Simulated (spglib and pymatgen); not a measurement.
Space group Immm (No. 71); a = 7.4823 Å, b = 8.1911 Å, c = 13.1928 Å, α = β = γ = 90.00°

```tsv
atom	site	symmetry	x	y	z
Rb	4f	2mm	0.2348	0.5000	0.0000
Li	16o	1	0.2738	0.1551	0.1336
Li	8l	m..	0.0000	0.3538	0.2315
Li	4h	m2m	0.5000	0.1545	0.0000
Tb	2a	mmm	0.0000	0.0000	0.0000
Tb	4i	mm2	0.0000	0.0000	0.2704
O	8m	.m.	0.2985	0.0000	0.2484
O	4e	2mm	0.2980	0.0000	0.0000
O	8l	m..	0.0000	0.2205	0.3725
O	8l	m..	0.0000	0.1844	0.1313
```

Compute the powder pattern for Fe Kα radiation (λ = 1.93735 Å).

Simulated powder pattern, Fe Kα, λ = 1.93735 Å (kinematic, ideal powder, no thermal factors, no anomalous dispersion; the 30 strongest lines at most, above 1 %, up to 2θ = 90°):

```json
[
 {"2θ (°)": "17.12", "I/Imax (%)": "8.5", "hkl": "(101)"},
 {"2θ (°)": "20.20", "I/Imax (%)": "100", "hkl": "(110)"},
 {"2θ (°)": "26.44", "I/Imax (%)": "12", "hkl": "(112)"},
 {"2θ (°)": "27.36", "I/Imax (%)": "48", "hkl": "(020)"},
 {"2θ (°)": "29.61", "I/Imax (%)": "15", "hkl": "(103)"},
 {"2θ (°)": "30.01", "I/Imax (%)": "12", "hkl": "(200)"},
 {"2θ (°)": "32.45", "I/Imax (%)": "6.7", "hkl": "(121)"},
 {"2θ (°)": "34.16", "I/Imax (%)": "23", "hkl": "(004)"},
 {"2θ (°)": "34.19", "I/Imax (%)": "20", "hkl": "(211)"},
 {"2θ (°)": "34.64", "I/Imax (%)": "13", "hkl": "(202)"},
 {"2θ (°)": "40.00", "I/Imax (%)": "22", "hkl": "(114)"},
 {"2θ (°)": "40.75", "I/Imax (%)": "14", "hkl": "(123)"},
 {"2θ (°)": "42.19", "I/Imax (%)": "32", "hkl": "(213)"},
 {"2θ (°)": "44.31", "I/Imax (%)": "50", "hkl": "(024)"},
 {"2θ (°)": "44.38", "I/Imax (%)": "9.8", "hkl": "(130)"},
 {"2θ (°)": "44.69", "I/Imax (%)": "12", "hkl": "(222)"},
 {"2θ (°)": "47.91", "I/Imax (%)": "24", "hkl": "(310)"},
 {"2θ (°)": "56.46", "I/Imax (%)": "9.8", "hkl": "(040)"},
 {"2θ (°)": "57.16", "I/Imax (%)": "18", "hkl": "(134)"},
 {"2θ (°)": "58.86", "I/Imax (%)": "10", "hkl": "(233)"},
 {"2θ (°)": "60.14", "I/Imax (%)": "15", "hkl": "(314)"},
 {"2θ (°)": "62.38", "I/Imax (%)": "10", "hkl": "(400)"},
 {"2θ (°)": "63.48", "I/Imax (%)": "7.2", "hkl": "(330)"},
 {"2θ (°)": "67.67", "I/Imax (%)": "9.6", "hkl": "(044)"},
 {"2θ (°)": "69.40", "I/Imax (%)": "6.3", "hkl": "(420)"},
 {"2θ (°)": "70.96", "I/Imax (%)": "7.3", "hkl": "(127)"},
 {"2θ (°)": "71.96", "I/Imax (%)": "12", "hkl": "(217)"},
 {"2θ (°)": "74.09", "I/Imax (%)": "16", "hkl": "(334)"},
 {"2θ (°)": "79.67", "I/Imax (%)": "15", "hkl": "(424)"},
 {"2θ (°)": "85.08", "I/Imax (%)": "7.5", "hkl": "(237)"}
]
```

The structure is the DFT-relaxed one (GGA, GGA+U or r2SCAN) of Materials Project entry mp-556675. (spglib and pymatgen; tolerance 0.01 Å.)
